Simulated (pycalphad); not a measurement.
**Effect of Sn content in Al-Zn-Sn**

All values are pycalphad results on the COST 507 light-alloy database (1999) (1 atm), not direct measurements. These are 1990s assessments: newer ones move some temperatures and phases. Phase fractions are per mole of atoms.

Q: One of these alloys has its liquidus at 900 K, its solidus at 471 K, and holds fcc 0.93, hcp (Zn) 0.06, bct (Sn) 0.01 at 380 K. Which?
A) Al-7.36Zn-4.43Sn (at.%)
B) Al-7.36Zn-8.86Sn (at.%)
C) Al-7.36Zn-1.11Sn (at.%)
D) Al-7.36Zn-6.64Sn (at.%)

A: C, Al-7.36Zn-1.11Sn (at.%). The others: Al-7.36Zn-4.43Sn (at.%), liquidus 885, solidus 471; Al-7.36Zn-6.64Sn (at.%), liquidus 877, solidus 471; Al-7.36Zn-8.86Sn (at.%), liquidus 870, solidus 471
